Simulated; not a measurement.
We look at the energy of configuration A over configuration B. The value is E(A) − E(B).

Cell A: a slab of composition MoWSe4, 6 atoms, hexagonal cell of 3.30 Å (9.4 Å²), symmetry P3m1 within 0.02 Å, 10.4 Å thick under 16 Å of vacuum, in-plane vectors held at the given values, so it may be strained; planes from bottom to top: Se | Mo | Se × 2 | W | Se, in two parts with no bond between them, 3.7 Å apart at the widest; a model cell; spin state with PBE: run without spin, k-point mesh 10×10×1.
```xyz
6
Lattice="3.3000 0.0000 0.0000 -1.6500 2.8579 0.0000 0.0000 0.0000 26.4500" Properties=species:S:1:pos:R:3 pbc="T T T"
Mo     0.0000     0.0000     9.7177
Se     1.6500     0.9526    11.3853
Se     1.6500     0.9526     8.0491
W      0.0000     0.0000    16.7224
Se     1.6500     0.9526    18.4017
Se     1.6500     0.9526    15.0439
```

Cell B: a slab of composition MoWSe4, 6 atoms, hexagonal cell of 3.30 Å (9.4 Å²), symmetry P3m1 within 0.02 Å, 9.7 Å thick under 16 Å of vacuum, in-plane vectors held at the given values, so it may be strained; planes from bottom to top: Se | Mo | Se × 2 | W | Se, in two parts with no bond between them, 3.0 Å apart at the widest; a model cell; spin state with PBE: run without spin, k-point mesh 10×10×1.
```
CELL_PARAMETERS angstrom
      3.30000     0.00000     0.00000
     -1.65000     2.85788     0.00000
      0.00000     0.00000    25.85000
ATOMIC_POSITIONS crystal
  Mo 0.00000 0.00000 0.37676
  Se 0.66667 0.33333 0.44123
  Se 0.66667 0.33333 0.31225
  W  0.33333 0.66667 0.62282
  Se 0.00000 0.00000 0.68779
  Se 0.00000 0.00000 0.55799
```

Plane-wave PAW calculations with the program, its PAW set soft_1, cutoff 420 eV, 500 eV for r2SCAN. The structures are at rest with PBE+D3(BJ), within the held lattices; other levels are single points on them. HSE06 runs on coarser k-point meshes, mended by the PBE difference between the two meshes. Neutral cells; Fermi-Dirac smearing of at most 0.05 eV in the solids, energies taken to zero width. The lattices are those relaxed with PBE+D3(BJ) or held as stated, so at other levels the solids can be strained, which adds to the spread. A dispersion term (D3(BJ), or D4 for r2SCAN) was computed beside these levels and is taken off wherever the name lacks it. Space groups of crystals are read within 0.01 Å. Static lattices, no vibrational contributions. No structure search was made; lower ones may exist. The runs are scalar-relativistic, without spin-orbit coupling. The d electrons get no Hubbard U. No correction for cell size. Cell A has symmetry P3m1 within 0.02 Å and got no random move, so less symmetric positions, which may lie lower, weren't tried. Cell B has symmetry P3m1 within 0.02 Å and got no random move, so less symmetric positions, which may lie lower, weren't tried.

Levels: PBE, PBE+D3(BJ), PBEsol, r2SCAN, r2SCAN+D4, HSE06.

Q: Which lies lower at each level?

A: too close to call: PBE (-0.02), PBEsol (0.04), r2SCAN (0.01), HSE06 (-0.01); B: PBE+D3(BJ) (0.11), r2SCAN+D4 (0.06) (values in eV; within 0.05 eV of zero counts as too close to call). The levels shown span 0.13 eV, from PBE (-0.02) to PBE+D3(BJ) (0.11).
